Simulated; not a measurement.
A thermal frame of Li2O (antifluorite type), a model cell with F and charge-balancing vacancies on random sites, cell Li62O30F2, with the crystal as the starting point [in the run: it stayed crystalline; mean temperature 1367 K (target 1300 K); density 1.78 g/cm³, volume +12 % from the start crystal's], from MD with r2SCAN at 1300 K. Calculation: r2SCAN (plane waves, PAW).

```json
{
  "plane_wave_cutoff": "500 eV",
  "k-points": "Γ only",
  "Fermi-Dirac width": "0.112 eV",
  "spin": "not polarised; no spin-orbit coupling"
}
```

A check of the k-sampling: on the last frame of the same run a denser mesh moved the r2SCAN forces by 0.002 eV/Å rms, the static pressure by -0.01 GPa and the free energy by -1 meV/atom.

```xyz
94
Lattice="9.6005 0.0000 0.0000 0.0000 9.6005 0.0000 0.0000 0.0000 9.6005" Properties=species:S:1:pos:R:3:forces:R:3 pbc="T T T"
Li    1.2616    3.3966    4.2342  -0.678  -0.297  -0.486
Li    1.2238    0.8341    4.1844   0.171   0.116  -0.411
Li    0.9849    0.8026    1.1345  -0.092  -0.664   0.469
Li    1.5000    2.7981    1.8657   0.655  -0.364   0.204
Li    3.8606    3.3829    1.7221  -0.059   0.222   0.489
Li    5.7544    1.0662    1.4400   0.905   0.246   1.167
Li    3.8595    0.9550    4.3817   0.129  -0.225   0.021
Li    3.4243    3.0015    4.3272   1.324   2.032  -1.539
O     0.0605   -0.5887    0.2495   3.345  -0.911   0.397
O     0.2415    1.8294    2.8501  -0.442  -0.119  -0.131
F     2.6198   -0.9818    2.3540  -0.288   1.547   0.677
O     2.5396    1.8200    0.3684  -0.131  -0.069   0.477
Li    1.7905    3.0717    8.6520  -0.771  -0.250   0.624
Li    1.7513    0.8484    8.6479  -0.922  -0.352  -0.316
Li    1.2002    0.6437    6.4696   0.316  -0.233   0.072
Li    1.3401    2.7804    6.3402  -0.450   1.499   0.156
Li    3.8718    3.4260    6.6843   0.900  -0.099  -0.124
Li    3.4810    1.0511    6.6946   1.268  -0.330  -0.378
Li    3.5591    0.6516   11.1635  -0.047  -0.065  -0.027
Li    4.0880    3.3905    8.8914   0.144   0.156  -0.085
O     0.3753   -0.7766    4.9081   0.123   2.119   0.593
O     0.4330    2.0072    7.6386  -0.075  -0.288   0.102
O     2.6870   -0.4280    7.3573  -1.657   0.428   1.528
O     2.5660    1.9574    5.4196  -0.710  -0.875  -0.495
Li    1.6090    7.8325    3.5473  -1.071  -0.451   0.495
Li    1.4023    5.7114    4.5675  -0.320  -0.409  -0.770
Li    0.9050    4.8055    1.9157   0.139   1.612   0.855
Li    0.3101    7.4765    0.9584   0.127  -0.757   2.054
Li    3.6681    7.7334    1.4149   1.506   0.729  -0.631
Li    3.2348    6.0254    2.2750   0.040  -1.778   1.040
Li    3.9992    7.9614    4.3690  -0.470  -1.034  -1.368
Li    3.7940    8.0700    6.3760   0.645  -0.345   0.367
O    -0.2751    4.6771    0.5070   1.653  -0.905   0.731
O     0.3794    6.5024    2.8163  -0.507   0.567   0.429
O     2.3541    4.0256    2.9876  -0.044   0.592  -0.971
F     2.3020    6.7100    0.4139   0.808   0.825   0.177
Li    1.3421    8.0719    8.5657  -0.431   0.356  -0.020
Li    1.4401    5.6500    9.0036  -0.871  -1.361   0.522
Li    1.5805    5.7158    7.0468   0.374  -0.414  -1.407
Li    1.6756    8.0219    6.2574  -1.188   0.620  -0.155
Li    3.8715    8.3129    8.4284   0.388  -0.010   0.740
Li    3.7658    5.5866    6.0895   0.831  -0.035   0.325
Li    3.8467    5.6645    8.9426   0.900  -0.278   0.045
Li    3.9973   10.7621    8.9924   0.997  -0.347  -0.134
O     0.0805    4.2643    5.3891   0.529   0.642  -0.180
O     0.1536    6.7624    7.4952   0.592   0.459   1.445
O     2.7006    4.4840    8.1526  -0.566   0.210  -1.657
O     2.5271    6.7843    5.6033   1.097  -0.765  -1.322
Li    5.9238    3.6553    4.0703   0.784  -0.961  -1.293
Li    5.9481    1.3119    3.9908   1.221  -0.811   0.214
Li    6.4528    0.7115   -0.4974  -0.244   0.507  -0.868
Li    6.3789    3.4471    1.9544  -1.334  -0.958  -0.199
Li    8.4632    3.4976    1.6139   0.086  -0.340  -0.107
Li    8.3347    1.1721    1.8179  -0.737  -0.924  -0.163
Li    8.6141    0.7592    3.8775  -0.764  -0.315  -0.170
Li    8.2447    3.1532    4.1908   0.455   0.702   0.316
O     4.9850   -0.3133    0.3439  -0.994   0.192  -0.195
O     4.9210    2.3032    2.8383  -0.301  -1.321   0.509
O     7.2919   -0.2858    2.7323   0.258   0.290   1.170
O     7.2404    2.1974    0.6893   0.914  -0.677   0.652
Li    6.3235    3.4364    9.4639  -0.189  -0.067  -2.132
Li    6.1559    0.6814    6.6562  -0.742   0.759  -0.093
Li    6.2967    3.0885    6.4753  -0.363   0.995   0.570
Li    8.7835    3.3753    6.6591  -0.891  -0.455  -0.208
Li    8.3418    0.7374    6.1624  -0.165   0.439   1.072
Li    8.6354    0.2554    9.0895  -2.011   2.029  -2.459
Li    8.7333    3.4814    8.7737  -0.414  -0.808   0.559
O     4.8097   -0.3649    5.2182   1.048   0.366   0.229
O     5.1974    2.1945    7.7207  -2.034  -1.199   0.422
O     7.4149   -0.4482    7.5459   0.164  -0.020  -0.429
O     7.2910    2.0657    5.3489   0.800  -1.220  -0.817
Li    6.2482    8.0506    3.8805   0.015   0.894  -1.120
Li    5.7350    5.9917    4.5460  -0.174  -1.098  -0.736
Li    6.0349    5.6387    2.0522  -1.146   0.435  -0.620
Li    6.2089    8.0900    1.5570   0.504   0.426  -0.369
Li    8.8600    8.1053    3.5594  -0.302  -0.387  -0.495
Li    8.2292    5.7594    1.8594   0.887   0.600  -0.537
Li    8.2921    5.7703    4.2212   0.425  -0.872  -1.088
O     4.9138    4.3675    0.4984   0.622   0.940   1.274
O     4.8612    6.9714    2.9596   0.204  -0.061  -0.328
O     7.2864    4.6113    3.0567   0.262  -0.458  -0.596
O     7.2027    6.9489    0.3092   0.495  -1.001   0.164
Li    5.9582    7.9495    8.5689   1.109   0.380   0.875
Li    6.5213    5.6475    8.8070  -2.207   0.111   1.219
Li    6.4081    6.1502    6.7572  -0.471  -1.207   0.103
Li    6.7270    8.1740    5.8548  -2.009   3.955   2.700
Li    9.0136    7.9771    6.2409  -0.678  -0.039   0.201
Li    8.8108    5.7778    6.2419  -0.168  -0.809   0.745
Li    8.5335    5.6273    8.9903  -0.590  -0.095  -0.890
Li    8.4677    7.5711    8.7727  -0.355   1.927  -0.531
O     5.0821    4.2760    5.2512  -2.399   1.643   2.793
O     4.8353    6.8076    7.7651   0.094   0.419  -0.796
O     7.3046    4.4299    7.8872   1.768   0.194  -0.954
O     7.3553    6.9494    5.2406   1.450  -3.050  -1.186
```

```json
{
  "free energy on this k-sampling (the code's own zero, frozen cores included)": "-31479.5 eV",
  "static pressure (no kinetic part)": "-2.13 GPa",
  "rms_force_component": "0.933 eV/Å",
  "largest_force": "5.19 eV/Å on atom 86",
  "Kohn-Sham gap at the supercell's Γ point": "3.55 eV"
}
```

Static stress tensor (GPa, compression positive):
```
-2.97  -0.65  -0.57
-0.65  -1.47   0.22
-0.57   0.22  -1.94
```
